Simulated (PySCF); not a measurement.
Gas-phase reaction: Ga2O + H2O → 2 GaOH

Method: PySCF energies plus ideal-gas RRHO corrections (1 bar). † marks an energy on the PBE0/def2-TZVP geometry and frequencies; other levels use their own. CCSD(T) freezes the core. 6-31G* has spherical d functions here. All species are closed-shell singlets. Ga: all electrons, no relativistic terms. GaOH: computed as isolated molecules; such fragments, hydroxides, amides, oligomers or adducts are transient or little studied in the gas. CCSD(T) isn't extrapolated to the basis-set limit; its ΔH°(298 K) is 42.3 kJ in def2-SVP and 35.4 kJ in def2-TZVPP. The harmonic model lacks anharmonicity and excited electronic states, which grow with temperature; levels with a mode under 35 cm⁻¹ are left out. Soft modes under 120 cm⁻¹ make the harmonic entropy rough for Ga2O.

```tsv
level	ΔE electronic, kJ	ΔH°(298 K), kJ	ΔS°(298 K), J/K	ΔG°(2500 K), kJ
BLYP/def2-TZVP†	30	24	19	-20
CCSD(T)/def2-SVP†	49	42	19	-1
HF/6-31G*	38	31	13	3
HF/def2-TZVP†	34	28	19	-16
PBE/def2-TZVP†	31	25	19	-19
ωB97M-V/def2-TZVP†	33	27	19	-17
```
ΔH° is lowest at BLYP/def2-TZVP† and highest at CCSD(T)/def2-SVP†. No reference value is set beside these.
